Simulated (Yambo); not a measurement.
Yambo run on SrGaGeH (space group P3m1, No. 156). The wavefunctions come from this Quantum ESPRESSO step (PBE, PseudoDojo stringent norm-conserving files, scalar-relativistic):

```
&CONTROL
  calculation = 'nscf'
  pseudo_dir = './pseudo'
  outdir = './out'
/
&SYSTEM
  ibrav = 0
  nat = 4
  ntyp = 4
  ecutwfc = 124.0
  ecutrho = 496.0
  occupations = 'fixed'
  force_symmorphic = .true.
  nbnd = 345
/
&ELECTRONS
  conv_thr = 4e-09
  diago_full_acc = .true.
  diago_thr_init = 1e-08
/
ATOMIC_SPECIES
H 1.0080 H.upf
Ga 69.7230 Ga.upf
Ge 72.6300 Ge.upf
Sr 87.6200 Sr.upf
CELL_PARAMETERS angstrom
  4.201809565058   0.000000000000   0.000000000000
 -2.100904782529   3.638873825205   0.000000000000
  0.000000000000   0.000000000000   4.847614413000
ATOMIC_POSITIONS crystal
H   0.666666667000   0.333333333000   0.915508973500
Ga   0.666666667000   0.333333333000   0.555816201100
Ge   0.000000000333   0.000000000000   0.435867749600
Sr   0.333333333667   0.666666666333   0.998417075800
K_POINTS automatic
3 3 2 0 0 0
```

Yambo input:

```
rim_cut
gw0
dyson
el_el_corr
HF_and_locXC
ppa
em1d
RandQpts= 1000000
RandGvec= 1 Ry
EXXRLvcs= 124 Ry
VXCRLvcs= 496 Ry
Chimod= "HARTREE"
% BndsRnXp
 9 | 343 |
%
NGsBlkXp= 15 Ry
% LongDrXp
 1.0 | 1.0 | 1.0 |
%
PPAPntXp= 27.2114 eV
% GbndRnge
 1 | 343 |
%
GTermKind= "BG"
DysSolver= "n"
ExtendOut
% QPkrange
 1 | 1 | 27 | 28 |
 2 | 2 | 27 | 28 |
 5 | 5 | 27 | 28 |
 6 | 6 | 27 | 28 |
%
```

k points by index: 1 = Γ, 2 = A, 5 = K, 6 = H.

Table of the .qp output:

```
#    K-point    Band    Eo [eV]    E [eV]    E-Eo [eV]    Vxc [eV]    Vnlxc [eV]    Sc|Eo [eV]    Sc|E [eV]    dSc/dw|Eo [eV]    Re(Z)    Im(Z)
#
    1    27    -0.725483    -1.231158    -0.505675    -12.10262    -13.44136    0.700673    0.833069    -7.123522    0.792526    -0.001396
    1    28    0.695667    0.622912    -0.072755    -12.15667    -8.156990    -4.091458    -4.072434    -7.125493    0.792480    -0.001361
    2    27    0.000000    -0.557172    -0.557172    -11.76348    -13.09200    0.621328    0.771345    -7.325714    0.787886    -0.001428
    2    28    0.509915    0.539349    0.029434    -13.71869    -9.454134    -4.227324    -4.235127    -7.188139    0.791037    -0.001364
    5    27    -0.871312    -1.382715    -0.511403    -11.15528    -12.43409    0.630658    0.767406    -7.275277    0.789038    -0.001492
    5    28    0.812322    0.655011    -0.157311    -10.47778    -6.832289    -3.842245    -3.802804    -6.826735    0.799436    -0.001368
    6    27    -1.443819    -2.061325    -0.617506    -10.63593    -12.41974    0.999597    1.166305    -7.345227    0.787441    -0.001483
    6    28    2.470843    2.319847    -0.150996    -9.831273    -5.511199    -4.508286    -4.471069    -6.707878    0.802240    -0.220912E-3
```
(The two width columns are left out.) Convergence of these settings isn't established.

Spin-orbit coupling is not included.

Geometry relaxed with PBEsol.
